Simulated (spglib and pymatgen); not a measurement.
## Ho$_{5}$In$_{3}$ structure problem

```yaml
crystal:
  lattice:
    - [-6.06883, 6.06883, 3.06260]
    - [6.06883, -6.06883, 3.06260]
    - [6.06883, 6.06883, -3.06260]
  atoms:
    - { symbol: Ho, position: [0.08087, 0.21869, 0.29956] }
    - { symbol: Ho, position: [0.91913, 0.78131, 0.70044] }
    - { symbol: Ho, position: [0.21869, 0.91913, 0.13782] }
    - { symbol: Ho, position: [0.78131, 0.08087, 0.86218] }
    - { symbol: Ho, position: [0.41913, 0.71869, 0.13782] }
    - { symbol: Ho, position: [0.58087, 0.28131, 0.86218] }
    - { symbol: Ho, position: [0.28131, 0.41913, 0.70044] }
    - { symbol: Ho, position: [0.71869, 0.58087, 0.29956] }
    - { symbol: Ho, position: [0.75000, 0.25000, 0.50000] }
    - { symbol: Ho, position: [0.25000, 0.75000, 0.50000] }
    - { symbol: In, position: [0.16257, 0.66257, 0.82514] }
    - { symbol: In, position: [0.83743, 0.33743, 0.17486] }
    - { symbol: In, position: [0.66257, 0.83743, 0.50000] }
    - { symbol: In, position: [0.33743, 0.16257, 0.50000] }
    - { symbol: In, position: [0.75000, 0.75000, 0.00000] }
    - { symbol: In, position: [0.25000, 0.25000, 0.00000] }
```

Task: Give it as an XYZ file.

Result: 
```xyz
16
Lattice="-6.0688 6.0688 3.0626 6.0688 -6.0688 3.0626 6.0688 6.0688 -3.0626" Properties=species:S:1:pos:R:3 pbc="T T T"
Ho     2.6544     0.9816     0.0000
Ho     3.4144     5.0873     3.0626
Ho     5.0873    -3.4144     3.0626
Ho     0.9816     9.4833     0.0000
Ho     2.6544    -0.9816     3.0626
Ho     3.4144     7.0504     0.0000
Ho     5.0873     3.4144     0.0000
Ho     0.9816     2.6544     3.0626
Ho     0.0000     6.0688     1.5313
Ho     6.0688     0.0000     1.5313
In     8.0420     1.9732     0.0000
In    -1.9732     4.0956     3.0626
In     4.0956     1.9732     3.0626
In     1.9732     4.0956     0.0000
In     0.0000     0.0000     4.5939
In     0.0000     0.0000     1.5313
```

Structure: Materials Project mp-1189750, relaxed with DFT. By spglib and pymatgen, symprec 0.01 Å.
